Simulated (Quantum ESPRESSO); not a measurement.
**Several settings converged on PdIn (P4mm, 2 atoms in the cell)**

```
PdIn
1.0
    3.25975     0.00000     0.00000
    0.00000     3.25975     0.00000
    0.00000     0.00000     3.25975
In Pd
1 1
Cartesian
  1.62987   1.62987   1.67988
  0.00000   0.00000   0.00000
```

Base method: PBE, GBRV 1.5 ultrasoft (PBE) pseudopotentials (plane waves; Quantum ESPRESSO 7.5).

Base settings: ecutwfc = 40 Ry; ecutrho = 320 Ry; occupations = smearing; smearing = gauss; degauss = 0.0073499 Ry; potentials = {In: in_pbe_v1.4.uspp.F.UPF, Pd: pd_pbe_v1.4.uspp.F.UPF}; K_POINTS = automatic 4 4 4 0 0 0; conv_thr = 1e-10 Ry; mixing_beta = 0.4.

The count of work is k-points × plane waves × bands × iterations; it is no time. Core times come from one kind of shared machine, to one figure; runs under 30 s give none.

**The cutoff for other potential files**

Level: DFT, PBE, plane waves, SSSP 1.1.2 precision (PBE) pseudopotentials.

In this ladder: pseudopotentials = {In: In.pbe-dn-rrkjus_psl.0.2.2.UPF, Pd: Pd_ONCV_PBE-1.0.oncvpsp.upf}. Moved along: ecutrho.

The second cell is the first with its lattice scaled by 0.98.

The mesh stays at the base's, so the ladder's end is converged at best in this setting alone.

| ecutwfc | free energy less the last step's (meV/atom) | energy of the compressed cell less the first (meV/atom) | pressure (GPa) | largest difference of a force vector from the last step's (eV/Å) | count of work / last | core time / last (rough) |
|---|---|---|---|---|---|---|
| 34 Ry | 447.07 | 67.91 | -23.44 | 0.045 | 0.11 | – |
| 41 Ry | 42.26 | 66.90 | 2.03 | 0.001 | 0.15 | – |
| 52 Ry | 11.97 | 66.45 | 5.47 | 0.001 | 0.21 | – |
| 64 Ry | 6.27 | 66.31 | 5.43 | 0.000 | 0.28 | – |
| 75 Ry | 3.98 | 66.32 | 5.48 | 0.000 | 0.35 | – |
| 90 Ry | 1.07 | 66.31 | 5.48 | 0.000 | 0.51 | 0.5 |
| 112 Ry | 0.20 | 66.32 | 5.55 | 0.000 | 0.65 | 0.7 |
| 150 Ry | 0.00 | 66.32 | 5.55 | 0.000 | 1.0 | 1 |

Coarsest ecutwfc that holds the energy of the compressed cell less the first within 0.2 meV/atom of the last step, with all finer ones: 52 Ry, at 0.21 of the last step's count of work; the step before is off by 0.59 meV/atom.

Coarsest ecutwfc that holds the free energy within 2 meV/atom of the last step, with all finer ones: 90 Ry; the step before is off by 4.0 meV/atom.

Coarsest ecutwfc that holds the forces within 0.01 eV/Å of the last step, with all finer ones: 41 Ry, at 0.15 of the last step's count of work; the step before is off by 0.045 eV/Å.

The energy difference between the two cells stays within 1 meV/atom of the last step's from 41 Ry on, the total only from 112 Ry on: much of the error is common to both cells and cancels.

At the lowest cutoff the pressure lies 29.0 GPa under the last step's, the usual sign of Pulay stress in an incomplete plane-wave basis.

**The relaxed cell against the cutoff**

On PdIn (Pm-3m, 2 atoms in the cell): atoms on their sites.

In this ladder: calculation = vc-relax; tprnfor = default; tstress = default. Moved along: ecutrho.

The mesh stays at the base's, so the ladder's end is converged at best in this setting alone.

| ecutwfc | relaxed volume (Å³/atom) | relaxation steps | core time / last (rough) |
|---|---|---|---|
| 20 Ry | 11.787 | 4 | – |
| 24 Ry | 13.785 | 3 | – |
| 28 Ry | 15.600 | 2 | 0.3 |
| 34 Ry | 17.544 | 2 | 0.4 |
| 40 Ry | 17.900 | 3 | 0.4 |
| 48 Ry | 17.915 | 3 | 0.7 |
| 60 Ry | 17.939 | 3 | 0.9 |
| 80 Ry | 17.937 | 3 | 1 |

Coarsest ecutwfc that holds the relaxed volume within 0.09 Å³/atom of the last step, with all finer ones: 40 Ry, at about 0.4 of the last step's time; the step before is off by 0.39 Å³/atom.

At the lowest cutoff the cell relaxes to a volume 34 % smaller than at the highest.

On the base run: the starting cell has typed, rounded lattice constants, without a prior relaxation at this level. Its lattice was rescaled by up to half a per cent. One atom was moved a little off its site on purpose. Spin polarisation is off. Without a gap this mesh is coarse (it stands for a supercell whose shortest vector is 13 Å).
